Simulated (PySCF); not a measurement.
H3ClOSi (SMILES O[SiH2]Cl), singlet, at a GFN2-xTB geometry; DF-PBE0/cc-pV(T+d)Z (PySCF).

Here is a job for PySCF.
```python
from pyscf import gto, scf, dft

mol = gto.M(
    atom='''
Si   -0.103226   -0.725352   -0.174393
O     1.485864   -0.746690   -0.476495
Cl   -0.674725    1.129110    0.393992
H    -0.669492   -1.061566   -1.465342
H    -0.447629   -1.628627    0.916248
H     2.145702   -0.376221    0.104690
''',
    basis='cc-pv(t+d)z',
    charge=0,
    spin=0,
    verbose=4,
    max_memory=1800,
)

mf = dft.RKS(mol)
mf.xc = 'pbe0'
mf = mf.density_fit(auxbasis='def2-universal-jkfit')
mf.kernel()
```

**Question.** Write the output that PySCF gives for this input, abridged.

**Answer.** 
```
PySCF version 2.14.0

[INPUT] verbose = 4
[INPUT] num. atoms = 6
[INPUT] num. electrons = 42
[INPUT] charge = 0
[INPUT] spin (= nelec alpha-beta = 2S) = 0
[INPUT] symmetry False subgroup None
[INPUT] Mole.unit = angstrom
[INPUT] Symbol           X                Y                Z      unit          X                Y                Z       unit  Magmom
[INPUT]  1 Si    -0.103226000000  -0.725352000000  -0.174393000000 AA   -0.195068868934  -1.370716623906  -0.329555008041 Bohr   0.0
[INPUT]  2 O      1.485864000000  -0.746690000000  -0.476495000000 AA    2.807876018351  -1.411039599951  -0.900445049725 Bohr   0.0
[INPUT]  3 Cl    -0.674725000000   1.129110000000   0.393992000000 AA   -1.275045459397   2.133708664508   0.744536975270 Bohr   0.0
[INPUT]  4 H     -0.669492000000  -1.061566000000  -1.465342000000 AA   -1.265156522587  -2.006069003150  -2.769095058822 Bohr   0.0
[INPUT]  5 H     -0.447629000000  -1.628627000000   0.916248000000 AA   -0.845896215413  -3.077658989072   1.731457782180 Bohr   0.0
[INPUT]  6 H      2.145702000000  -0.376221000000   0.104690000000 AA    4.054789124932  -0.710954652310   0.197835427981 Bohr   0.0

nuclear repulsion = 153.965959072835
number of shells = 21
number of NR pGTOs = 218
number of NR cGTOs = 150
basis = cc-pv(t+d)z
ecp = {}

******** <class 'pyscf.df.df_jk.DFRKS'> ********
method = DFRKS
initial guess = minao
damping factor = 0
level_shift factor = 0
DIIS = <class 'pyscf.scf.diis.CDIIS'>
diis_start_cycle = 1
diis_space = 8
diis_damp = 0
SCF conv_tol = 1e-09
SCF conv_tol_grad = None
SCF max_cycles = 50
direct_scf = False
XC library pyscf.dft.libxc version 7.1.2
    S. Lehtola, C. Steigemann, M. J. T. Oliveira, and M. A. L. Marques,  SoftwareX 7, 1–5 (2018)
XC functionals = pbe0
    C. Adamo and V. Barone,  J. Chem. Phys. 110, 6158 (1999)
    M. Ernzerhof and G. E. Scuseria,  J. Chem. Phys. 110, 5029 (1999)
radial grids:
    Treutler-Ahlrichs [JCP 102, 346 (1995); DOI:10.1063/1.469408] (M4) radial grids

becke partition: Becke, JCP 88, 2547 (1988); DOI:10.1063/1.454033
pruning grids: <function nwchem_prune>
grids dens level: 3
symmetrized grids: False
atomic radii adjust function: <function treutler_atomic_radii_adjust>
small_rho_cutoff = 0
Set gradient conv threshold to 3.16228e-05
Initial guess from minao.
tot grids = 81568
******** <class 'pyscf.df.df.DF'> ********
auxbasis = def2-universal-jkfit
init E= -826.700086924302
  HOMO = -0.349700369152112  LUMO = -0.0285809070973979  gap/eV = 8.73811
cycle= 1 E= -826.43434088342  delta_E= 0.266  |g|= 0.724  |ddm|= 4.24
  HOMO = -0.211045854646642  LUMO = 0.0197013345151085  gap/eV = 6.27895
cycle= 2 E= -826.29362573688  delta_E= 0.141  |g|= 1.14  |ddm|= 1.98
  HOMO = -0.317957967351294  LUMO = 0.0123496230711488  gap/eV = 8.98813
cycle= 3 E= -826.524390833813  delta_E= -0.231  |g|= 0.0782  |ddm|= 1.22
  HOMO = -0.326651442291324  LUMO = 0.0147089795269668  gap/eV = 9.28889
cycle= 4 E= -826.525580570379  delta_E= -0.00119  |g|= 0.0298  |ddm|= 0.141
  HOMO = -0.325758411131318  LUMO = 0.0143976771175023  gap/eV = 9.25612
cycle= 5 E= -826.525769961894  delta_E= -0.000189  |g|= 0.00587  |ddm|= 0.0454
  HOMO = -0.325379868536285  LUMO = 0.0148419883746076  gap/eV = 9.25791
cycle= 6 E= -826.525777290336  delta_E= -7.33e-06  |g|= 0.00179  |ddm|= 0.00923
  HOMO = -0.325469489455971  LUMO = 0.014716371264516  gap/eV = 9.25693
cycle= 7 E= -826.525778003839  delta_E= -7.14e-07  |g|= 0.000268  |ddm|= 0.00248
  HOMO = -0.325447204146981  LUMO = 0.0147293444647634  gap/eV = 9.25668
cycle= 8 E= -826.52577801885  delta_E= -1.5e-08  |g|= 4.98e-05  |ddm|= 0.000437
  HOMO = -0.325450437353872  LUMO = 0.0147286283225139  gap/eV = 9.25674
cycle= 9 E= -826.525778019365  delta_E= -5.15e-10  |g|= 1.12e-05  |ddm|= 6.46e-05
  HOMO = -0.32545091113928  LUMO = 0.0147283844203248  gap/eV = 9.25675
Extra cycle  E= -826.525778019367  delta_E= -1.82e-12  |g|= 1.16e-05  |ddm|= 2.5e-05
converged SCF energy = -826.525778019367
```
